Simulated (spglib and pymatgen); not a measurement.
Space group R-3, hexagonal axes (No. 148); a = 5.1149 Å, b = 5.1149 Å, c = 14.6629 Å, α = 90.00°, β = 90.00°, γ = 120.00°

```tsv
atom	site	symmetry	x	y	z
Hg	3b	-3.	0.0000	0.0000	0.5000
Rh	3a	-3.	0.0000	0.0000	0.0000
F	18f	1	0.3490	0.0461	0.2565
```

Problem. What layers does a cut along (001) meet, and what is the surface unit cell?

Solution. Surface mesh 5.115 Å × 5.115 Å, angle 120.0°, area 22.66 Å². The stacking repeats (up to a lateral shift) every 4.888 Å. Layers (atoms within 0.1 Å grouped), per mesh:

```csv
layer,height (Å),atoms,gap to next (Å)
1,0.00,Hg,1.32
2,1.32,F3,1.13
3,2.44,Rh,1.13
4,3.57,F3,1.32
```

Coordinates from mp-15639 of the Materials Project (computed, not measured). (spglib and pymatgen; tolerance 0.01 Å.)
